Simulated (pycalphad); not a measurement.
All values are pycalphad results on the COST 507 light-alloy database (1999) (1 atm), not direct measurements. No gas phase is included, though pure Zn would boil below 1450 K. The data set is of 1999 and partly superseded. Diffusion is slow at the low end, where real alloys seldom reach equilibrium.

Question: How does the equilibrium phase assembly of Zn-45.25Cu (at.%) change on cooling from 1450 K to 350 K?

Answer: 
```
T (K)       phases above                   phases below
------  ----------------  -----------------------------
1124.3            liquid                   bcc + liquid
1112.8      bcc + liquid                            bcc
1066.3               bcc               bcc + CUZN_GAMMA
733.9   bcc + CUZN_GAMMA  ordered bcc (B2) + CUZN_GAMMA
```
Changes were sought between steps of 25 K, so a narrower field can be missed.

Database names, with the compositions (at.%) that they take in these runs: CUZN_GAMMA: Zn 56-61 Cu 39-44.
